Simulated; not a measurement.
Input file for the program: R-B3LYP/def2-TZVPP on C2H6GeO (SMILES C=[CH][GeH2][OH]), a point of a torsion scan.

Input for the program:
```yaml
crystal:
  periodic: [false, false, false]
  atoms:
    - {symbol: C, position_ang: [1.85754775, -0.06866701, 0.12239059]}
    - {symbol: C, position_ang: [0.69913947, 0.13547464, -0.48114183]}
    - {symbol: Ge, position_ang: [-1.00714825, 0.37459213, 0.45004293]}
    - {symbol: O, position_ang: [-2.14734288, -0.83145629, -0.09351134]}
    - {symbol: H, position_ang: [1.93274986, -0.09502780, 1.19852893]}
    - {symbol: H, position_ang: [2.78054494, -0.20807930, -0.42086442]}
    - {symbol: H, position_ang: [0.66076709, 0.15886334, -1.56420458]}
    - {symbol: H, position_ang: [-1.74768570, 1.62395195, 0.08377617]}
    - {symbol: H, position_ang: [-0.83997742, 0.25251068, 1.94911014]}
    - {symbol: H, position_ang: [-1.91766580, -1.74863334, 0.03770047]}
basis:
  gaussian:
    orbitals: def2-TZVPP
hamiltonian:
  xc: {name: B3LYP}
scf: {lower_state_search: off}
```

Q: What total energy does the run end on?

A: -2232.1564 hartree.
